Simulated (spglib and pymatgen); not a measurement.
## SrEu4Se5 in C2/m

Space group C2/m (No. 12); a = 14.468 Å, b = 4.362 Å, c = 10.683 Å, α = γ = 90.00°, β = 119.49°

```json
[
 {"atom": "Sr", "site": "2a", "symmetry": "2/m", "x": "0.0000", "y": "0.0000", "z": "0.0000"},
 {"atom": "Eu", "site": "4i", "symmetry": "m", "x": "0.0996", "y": "0.5000", "z": "0.4001"},
 {"atom": "Eu", "site": "4i", "symmetry": "m", "x": "0.2002", "y": "0.0000", "z": "0.7987"},
 {"atom": "Se", "site": "4i", "symmetry": "m", "x": "0.2013", "y": "0.0000", "z": "0.3029"},
 {"atom": "Se", "site": "4i", "symmetry": "m", "x": "0.3980", "y": "0.0000", "z": "0.1017"},
 {"atom": "Se", "site": "2c", "symmetry": "2/m", "x": "0.5000", "y": "0.5000", "z": "0.5000"}
]
```

Q: List all atoms of the conventional cell.

A: 20 atoms, in fractional coordinates:

| atom | x | y | z |
|---|---|---|---|
| Sr | 0.0000 | 0.0000 | 0.0000 |
| Sr | 0.5000 | 0.5000 | 0.0000 |
| Eu | 0.0996 | 0.5000 | 0.4001 |
| Eu | 0.4004 | 0.0000 | 0.5999 |
| Eu | 0.5996 | 0.0000 | 0.4001 |
| Eu | 0.9004 | 0.5000 | 0.5999 |
| Eu | 0.2002 | 0.0000 | 0.7987 |
| Eu | 0.2998 | 0.5000 | 0.2013 |
| Eu | 0.7002 | 0.5000 | 0.7987 |
| Eu | 0.7998 | 0.0000 | 0.2013 |
| Se | 0.2013 | 0.0000 | 0.3029 |
| Se | 0.2987 | 0.5000 | 0.6971 |
| Se | 0.7013 | 0.5000 | 0.3029 |
| Se | 0.7987 | 0.0000 | 0.6971 |
| Se | 0.1020 | 0.5000 | 0.8983 |
| Se | 0.3980 | 0.0000 | 0.1017 |
| Se | 0.6020 | 0.0000 | 0.8983 |
| Se | 0.8980 | 0.5000 | 0.1017 |
| Se | 0.0000 | 0.0000 | 0.5000 |
| Se | 0.5000 | 0.5000 | 0.5000 |

Coordinates from mp-1218290 of the Materials Project (computed, not measured). By spglib and pymatgen, symprec 0.01 Å.
